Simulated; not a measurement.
A self-consistent single point of a (100) slab of PbS (cut from a parent of space group no. 225; 8 atoms in the cell) with the unnamed code.

Level of theory: PBEsol, default PAW files made with PBE (plane waves; the unnamed code).

```
CELL_PARAMETERS angstrom
      4.17921     0.00000     0.00000
     -4.17921     4.17921     0.00000
      0.00000     0.00000    22.86550
ATOMIC_POSITIONS crystal
  Pb 0.00000 0.00000 0.43538
  Pb 0.00000 0.50000 0.30614
  Pb 0.00000 0.00000 0.69386
  Pb 0.00000 0.50000 0.56462
  S  0.00000 0.00000 0.30614
  S  0.00000 0.50000 0.43538
  S  0.00000 0.00000 0.56462
  S  0.00000 0.50000 0.69386
```

Reference input (self-consistent single point, DFT, PBEsol, plane waves, default PAW files made with PBE): basis.ecutwfc = 420 eV; kpoints.mp_grid.grid = 7 7 1; hamiltonian.xc = pbesol; hamiltonian.pseudopotentials = {kind: paw} (the program's default PAW files); scf.occupations.method = fermi_dirac; scf.occupations.width = 0.02 eV. This run's input differs from it in these lines:

Input for the unnamed code:
```diff
@@ -17,3 +17,3 @@
 kpoints:
-  mp_grid: { grid: [7, 7, 1] }
+  mp_grid: { grid: [18, 18, 1] }
 hamiltonian:
```

The program printed (abridged):

```
SCF iter   1: F=—  HF=-50563.009458 eV  |F-HF|=—  |Δ(HF+E_count)|=         —  Δρ=2.80e-3  dr2=6.99e-2  ethr=1.77e-3  ⟨swp⟩=8.2  Hψ=12196  notcnv=0  defer=5
all-band conjugate gradients solve this SCF's bands
preconditioner: auto → Resta (q_TF=auto, 2.087 Å⁻¹)
SCF iter   2: F=—  HF=-50562.994356 eV  |F-HF|=—  |Δ(HF+E_count)|=   1.51e-2  Δρ=8.84e-4  dr2=1.03e-2  ethr=8.74e-5  ⟨swp⟩=3.1  Hψ=4443  notcnv=0  defer=137
   [... lines left out ...]
SCF iter   5: F=—  HF=-50562.993097 eV  |F-HF|=—  |Δ(HF+E_count)|=   1.57e-5  Δρ=6.10e-5  dr2=2.09e-5  ethr=4.30e-7  ⟨swp⟩=2.1  Hψ=3508  notcnv=0  defer=137
SCF iter   6: F=—  HF=-50562.993094 eV  |F-HF|=—  |Δ(HF+E_count)|=   3.30e-6  Δρ=1.71e-5  dr2=1.53e-6  ethr=2.61e-8  ⟨swp⟩=2.2  Hψ=3967  notcnv=0  defer=137
SCF iter   7: F=—  HF=-50562.993095 eV  |F-HF|=—  |Δ(HF+E_count)|=   1.05e-6  Δρ=5.64e-6  dr2=1.53e-7  ethr=1.91e-9  ⟨swp⟩=2.0  Hψ=4132  notcnv=0  defer=137
SCF iter   8: F=-50562.993095 eV  HF=-50562.993095 eV  |F-HF|=1.89e-10  |Δ(HF+E_count)|=   1.56e-7  Δρ=1.19e-6  dr2=7.40e-9  ethr=1.25e-10  ⟨swp⟩=13.9  Hψ=13291  notcnv=0
SCF 1 converged in 8 iterations: F = -50562.993095 eV  dr2 = 7.40e-9
Free energy (F): -50562.993095 eV
Internal energy: -50562.993095 eV  (E = F + TS)
E sigma→0 (E₀):  -50562.993095 eV
Fermi energy:    2.555023 eV
--- Forces (eV/Å), atoms counted from 1 ---
  atom   1  Pb     0.00000000     0.00000000    -0.40313779
  atom   2  Pb     0.00000000     0.00000000     0.39744067
  atom   3  Pb     0.00000000     0.00000000    -0.39744067
  atom   4  Pb     0.00000000     0.00000000     0.40313779
  atom   5  S      0.00000000     0.00000000     0.30377204
  atom   6  S      0.00000000     0.00000000    -0.46001640
  atom   7  S      0.00000000     0.00000000     0.46001640
  atom   8  S      0.00000000     0.00000000    -0.30377204
--- Stress (GPa, compression-positive) ---
       -0.723237       0.000000       0.000000
        0.000000      -0.723237       0.000000
        0.000000       0.000000      -1.470746
  P = ⅓ Tr σ = -0.9724 GPa (-9.724 kbar)
  The stress holds the Pulay correction. Without it, at fixed plane waves, as pw.x and ABINIT print it: P = -0.9796 GPa
```

The run converged in 8 iterations. Against the reference run the free energy is nearly the same (within 1 meV/atom), the largest force hardly changes (0.454 to 0.460 eV/Å) and the gap on the mesh goes from 1.098 to 0.967 eV.

The starting cell has typed, rounded lattice constants, without a prior relaxation at this level. The slab is cut from that crystal, and its faces are unrelaxed. Its lattice was rescaled by up to half a per cent. Spin-orbit coupling is off. Spin polarisation is off, though cut faces can carry moments; a gap of a slab can lie between surface states. Another mesh or the band path of this cell gives a smaller gap, so this value is not converged in the mesh.

Cost on one core of a shared machine: roughly 30 s.
